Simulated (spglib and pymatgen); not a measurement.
# Tm2Si3Pd in P6₃/mmc

```cif
data_Pd4Si12Tm8
_chemical_formula_sum 'Tm8 Si12 Pd4'
_space_group_name_H-M_alt 'P63/mmc'
_space_group_IT_number 194
_space_group_name_Hall '-P 6c 2c'
_cell_length_a 8.16372
_cell_length_b 8.16372
_cell_length_c 7.73861
_cell_angle_alpha 90.000
_cell_angle_beta 90.000
_cell_angle_gamma 120.000
loop_
_atom_site_label
_atom_site_type_symbol
_atom_site_symmetry_multiplicity
_atom_site_Wyckoff_symbol
_atom_site_fract_x
_atom_site_fract_y
_atom_site_fract_z
_atom_site_occupancy
Tm1 Tm 6 h 0.51251 0.02502 0.25000 1
Tm2 Tm 2 b 0.00000 0.00000 0.25000 1
Si1 Si 12 k 0.16576 0.33151 0.00204 1
Pd1 Pd 4 f 0.33333 0.66667 0.04556 1
```

### Question
Decompose the zone-centre vibrations into irreducible representations and say which are IR or Raman active.

### Answer
Point group 6/mmm, 24 atoms in the primitive cell, 72 modes. Γ = 4A1g + 2A2g + 5B1g + B2g + 5E1g + 7E2g + A1u + 5A2u + 2B1u + 4B2u + 7E1u + 5E2u. Acoustic: A2u + E1u. IR active: 4A2u + 6E1u. Raman active: 4A1g + 5E1g + 7E2g. Silent: 2A2g + 5B1g + B2g + A1u + 2B1u + 4B2u + 5E2u. (Labels as in phonopy's character tables, standard setting.)

### Question
Which tensor components does the point group allow?

### Answer
| Item | Value |
|---|---|
| Point group | 6/mmm |
| Centre of inversion | yes |
| Chiral (Sohncke) group | no |
| Spontaneous polarisation | forbidden |
| Dielectric tensor | 2 independent; non-zero ε11, ε22, ε33 |
| Piezoelectric tensor | all zero |
| Elastic tensor | 5 independent; non-zero C11, C12, C13, C22, C23, C33, C44, C55, C66 |

(Cartesian frame: a along x, b in the xy plane; Voigt indices.)

Coordinates from mp-1208008 of the Materials Project (computed, not measured). Analysis: spglib and pymatgen, 0.01 Å.
